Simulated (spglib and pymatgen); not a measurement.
An unreduced description of a crystal follows.

```yaml
crystal:
  lattice:
    - [0.43789, -1.42885, 6.30635]
    - [1.30742, -6.06770, 1.86469]
    - [3.58376, 9.28835, 5.18588]
  atoms:
    - { symbol: Al, position: [0.86877, 0.30573, 0.57521] }
    - { symbol: Cs, position: [0.86877, 0.55573, 0.32521] }
    - { symbol: Cs, position: [0.86877, 0.05573, 0.82521] }
    - { symbol: F, position: [0.27307, 0.10358, 0.37306] }
    - { symbol: F, position: [0.46447, 0.91218, 0.77736] }
    - { symbol: F, position: [0.27307, 0.69928, 0.37306] }
    - { symbol: F, position: [0.86877, 0.10358, 0.37306] }
    - { symbol: F, position: [0.46447, 0.50788, 0.77736] }
    - { symbol: F, position: [0.86877, 0.50788, 0.77736] }
    - { symbol: In, position: [0.86877, 0.80573, 0.07521] }
```

What is the symmetry of this crystal? Give space group, standard cell and sites.

Cubic, point group m-3m, Pearson symbol cF40; the primitive cell holds 10 atoms. Sites, in one of the equivalent choices of origin:

Space group Fm-3m (No. 225); a = 9.1655 Å, b = 9.1655 Å, c = 9.1655 Å, α = 90.00°, β = 90.00°, γ = 90.00°

```
atom  site  symmetry       x       y       z
----  ----  --------  ------  ------  ------
Cs      8c      -43m  0.2500  0.2500  0.2500
Al      4a      m-3m  0.0000  0.0000  0.0000
In      4b      m-3m  0.5000  0.5000  0.5000
F      24e      4m.m  0.0000  0.0000  0.2022
```

The structure is the DFT-relaxed one (GGA, GGA+U or r2SCAN) of Materials Project entry mp-1112586. (spglib and pymatgen; tolerance 0.01 Å.)
